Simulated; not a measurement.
The gradient vanishes at this geometry of [Si(Me)Cl3]+.

```xyz
8

C     -1.0985    -0.2141     0.0382
Si     0.9404     0.1833    -0.0327
Cl     1.5754    -1.0704    -1.4706
Cl     0.9838     2.1369    -0.5060
Cl     1.5339    -0.2687     1.8344
H     -1.1036    -1.2788     0.2985
H     -1.4274     0.4770     0.8228
H     -1.4042     0.0349    -0.9846
```
Charge +1, spin multiplicity 2.

Q: Is this stationary point a minimum or a saddle point for PBE/def2-TZVP, unrestricted as run? Give the evidence from the Hessian.

A: Minimum. Modes (cm⁻¹): 126, 126, 177, 177, 183, 216, 373, 420, 560, 560, 624, 624, 1089, 1344, 1344, 2982, 3137, 3137. At this point <S²> = 0.75.
